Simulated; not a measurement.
**One base run on MgZn2 (R32, 6 atoms in the cell) and variants with one or two settings moved**

```
CELL_PARAMETERS angstrom
      2.45070     1.41491     5.11327
     -2.45070     1.41491     5.11327
      0.00000    -2.82983     5.11327
ATOMIC_POSITIONS crystal
  Mg 0.83313 0.83313 0.83313
  Mg 0.16687 0.16687 0.16687
  Zn 0.66197 0.33803 0.00000
  Zn 0.00000 0.66197 0.33803
  Zn 0.33803 0.00000 0.66197
  Zn 0.50000 0.50000 0.50000
```

Base run A: LDA (PW92), harder PAW files (source: dft) made with PBE run with an electronic-structure code, self-consistent single point.

Its settings: basis.ecutwfc = 660 eV; kpoints.mp_grid.grid = 5 5 5; kpoints.mp_grid.shift = 0.5 0.5 0.5; hamiltonian.xc = lda; hamiltonian.pseudopotentials = {kind: paw, source: dft}; scf.occupations.method = methfessel_paxton; scf.occupations.width = 0.1 eV.

The starting cell comes from a database of computed structures (which also holds hypothetical and non-ambient phases and stackings), without a prior relaxation at this level. Its lattice was rescaled by a random factor within 2.5 % of one. In the base run, with a pressure of about -6 GPa the cell is away from its equilibrium volume at this level. The program's pressure includes its estimate of the finite-basis (Pulay) stress.

ΔF is the free energy per atom less that of run A. A dash stands where there is no value to compare (another energy zero or no entropy term, no result, no spin, no clean gap, or a mesh too coarse for one). Total energies depend on the potentials, the functional and any Hubbard or dispersion term, so they are compared only between runs that share all of them.

Runs:
- B: kpoints.mp_grid.grid: 5 5 5 → 3 3 3
- C: crystal.symmetry.detect: default → false
- D: kpoints.mp_grid.grid: 5 5 5 → 3 3 3; scf.occupations.width: 0.1 eV → 0.03 eV
- E: scf.convergence.dr2_threshold: default (1e-07 eV) → 0.001 eV
- F: hamiltonian.xc: lda → pbesol [PBEsol]
- G: scf.mixing.algorithm: default (the program chose MSR1) → anderson; scf.mixing.ndim: default → 20
- H: scf.mixing.preconditioner: default (the program chose Resta) → ldos

| run | ΔF (meV/atom) | pressure (GPa) | largest force (eV/Å) | k-points | rough core time (s) |
|---|---|---|---|---|---|
| A | 0.00 | -6.15 | 0.013 | 19 | 20 |
| B | -22.1 | -5.98 | 0.072 | 6 | 7 |
| C | 0.00 | -6.15 | 0.013 | 63 | 60 |
| D | -22.3 | -5.84 | 0.080 | 6 | 7 |
| E | 0.02 | -6.15 | 0.013 | 19 | 20 |
| F | – | -3.78 | 0.018 | 19 | 20 |
| G | 0.00 | -6.15 | 0.013 | 19 | 20 |
| H | 0.00 | -6.15 | 0.013 | 19 | 20 |

Run D against A: The free energy goes down by 22.3 meV/atom, the pressure goes from -6.15 to -5.84 GPa and the largest force goes from 0.013 to 0.080 eV/Å.

Run B against A: The free energy falls by 22.1 meV/atom, the pressure goes from -6.15 to -5.98 GPa and the largest force goes from 0.013 to 0.072 eV/Å.

Run F against A: The pressure goes from -6.15 to -3.78 GPa and the largest force goes from 0.013 to 0.018 eV/Å.

Keys are those of the program.
